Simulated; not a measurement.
def2 core potentials replace the inner electrons of Sb.

Z-matrix (Å, degrees):
```
Sb
Si 1 2.5735
Si 2 2.3500 1 105.60
Si 2 2.3501 3 113.05 1 115.00
Si 2 2.3501 3 113.04 4 129.98
Si 3 2.3646 2 109.72 4 175.39
H 6 1.5112 3 107.19 2 177.52
Si 6 2.3518 7 110.30 3 119.61
H 8 1.5016 6 110.04 7 -59.14
H 8 1.5016 9 108.00 6 -119.98
H 10 1.9986 8 154.00 9 -179.83
Si 11 1.5016 10 117.72 8 -0.30
H 12 1.5097 11 107.99 10 -179.89
H 9 1.9990 8 152.90 10 179.59
Si 14 1.5016 9 118.59 8 0.53
H 15 1.5096 14 108.01 9 179.79
Si 8 2.3520 9 110.08 14 59.58
H 17 1.5111 8 110.32 9 59.24
Si 3 2.3647 2 109.72 4 54.61
H 19 1.5111 3 107.21 2 -177.52
Si 19 2.3519 20 110.31 3 -119.75
H 21 1.5016 19 110.10 20 58.91
H 21 1.5016 22 107.99 19 119.96
H 22 1.9995 21 152.32 23 -179.78
Si 24 1.5016 22 119.04 21 -0.21
H 25 1.5096 24 108.01 22 -179.95
H 23 1.9998 21 154.61 22 -179.90
Si 27 1.5016 23 117.19 21 -0.02
H 28 1.5097 27 107.97 23 179.96
Si 21 2.3519 22 110.17 24 -59.83
H 30 1.5111 21 110.32 22 -59.04
Si 6 2.3648 7 107.22 3 -120.87
Si 32 2.3501 6 109.66 7 -177.55
Si 33 2.3500 32 113.02 6 -175.39
Si 33 2.3500 34 113.04 32 129.99
Si 34 2.3647 33 109.69 35 -175.38
H 36 1.5111 34 107.19 33 -177.55
Si 36 2.3517 37 110.31 34 -119.54
H 38 1.5016 36 110.00 37 -59.35
H 38 1.5016 39 108.00 36 -120.03
H 39 1.9965 38 153.31 40 179.49
Si 41 1.5016 39 118.35 38 0.67
H 42 1.5096 41 108.01 39 179.69
H 40 2.0004 38 153.62 39 -179.79
Si 44 1.5016 40 117.98 38 -0.29
H 45 1.5096 44 107.97 40 -179.87
Si 38 2.3520 39 110.01 41 59.45
H 47 1.5111 38 110.33 39 59.38
Si 36 2.3646 37 107.19 34 120.91
Si 49 2.3501 36 109.69 37 177.58
Si 50 2.3501 49 113.04 36 175.34
Si 50 2.3501 49 113.03 36 -54.68
Si 51 2.3646 50 109.70 49 -54.60
H 53 1.5111 51 107.20 50 177.54
Si 53 2.3518 54 110.33 51 119.78
H 55 1.5016 53 110.12 54 -59.02
H 55 1.5016 56 108.00 53 -119.95
H 56 1.9983 55 152.41 57 179.73
Si 58 1.5016 56 119.04 55 0.44
H 59 1.5096 58 108.02 56 179.79
H 57 1.9986 55 154.52 56 -179.70
Si 61 1.5016 57 117.27 55 -0.32
H 62 1.5097 61 107.96 57 -179.90
Si 55 2.3521 56 110.09 58 59.75
H 64 1.5111 55 110.31 56 59.00
Si 35 2.3647 33 109.67 34 54.58
H 66 1.5111 35 107.21 33 -177.56
Si 66 2.3518 67 110.33 35 -119.78
H 68 1.5016 66 110.15 67 59.17
H 68 1.5016 69 107.99 66 119.98
H 70 1.9967 68 154.27 69 179.50
Si 71 1.5016 70 117.55 68 0.51
H 72 1.5097 71 107.97 70 179.80
H 69 1.9967 68 152.60 70 179.79
Si 74 1.5015 69 118.91 68 0.19
H 75 1.5096 74 108.01 69 179.98
Si 68 2.3519 69 110.05 74 -60.23
H 77 1.5111 68 110.33 69 -59.03
Si 53 2.3649 54 107.19 51 -120.87
Si 79 2.3501 53 109.70 54 -177.56
Si 80 2.3501 79 113.04 53 54.65
Si 80 2.3501 81 113.03 77 54.54
Si 82 2.3647 80 109.71 81 -175.39
H 83 1.5111 82 107.20 80 -177.55
Si 83 2.3518 84 110.33 82 -119.76
H 85 1.5016 83 110.09 84 59.04
H 85 1.5016 86 108.00 83 119.98
H 86 1.9968 85 152.45 87 -179.84
Si 88 1.5016 86 119.06 85 -0.19
H 89 1.5096 88 108.01 86 -179.93
H 87 1.9984 85 154.40 86 179.79
Si 91 1.5016 87 117.42 85 0.29
H 92 1.5097 91 107.97 87 179.88
Si 85 2.3520 86 110.10 88 -59.86
H 94 1.5111 85 110.31 86 -59.08
Si 59 2.3672 58 113.52 56 -63.35
H 96 1.5101 59 109.98 58 -46.48
Si 15 2.3673 14 113.58 9 62.95
H 98 1.5101 15 110.00 14 46.37
Si 75 2.3673 74 113.57 69 -63.14
H 100 1.5101 75 109.97 74 -46.49
Si 92 2.3673 91 113.66 87 -63.30
H 102 1.5101 92 110.03 91 -46.06
Si 28 2.3674 27 113.71 23 -63.25
H 104 1.5101 28 110.02 27 -45.97
Si 89 2.3674 88 113.57 86 63.18
H 106 1.5101 89 109.96 88 46.54
Si 42 2.3675 41 113.62 39 -63.40
H 108 1.5101 42 109.99 41 -46.32
Si 45 2.3675 44 113.65 40 -63.05
H 110 1.5101 45 109.99 44 -46.19
Si 15 2.3675 14 113.60 9 -63.33
H 112 1.5101 15 109.96 14 -46.34
Si 89 2.3675 88 113.54 86 -63.05
H 114 1.5101 89 109.97 88 -46.52
Si 45 2.3676 44 113.64 40 63.29
H 116 1.5101 45 109.99 44 46.13
Si 62 2.3676 61 113.73 57 63.30
H 118 1.5101 62 110.01 61 45.96
```
Charge +1, spin multiplicity 1.

### Question
Estimate the HOMO–LUMO gap, LUMO, HOMO and total energy that PBE-D3(BJ)/def2-SVP returns for this input.

### Answer

| Property | Value |
|---|---|
| HOMO–LUMO gap | 2.77 eV |
| LUMO | -5.29 eV |
| HOMO | -8.07 eV |
| total energy | -17054.2756 Ha |
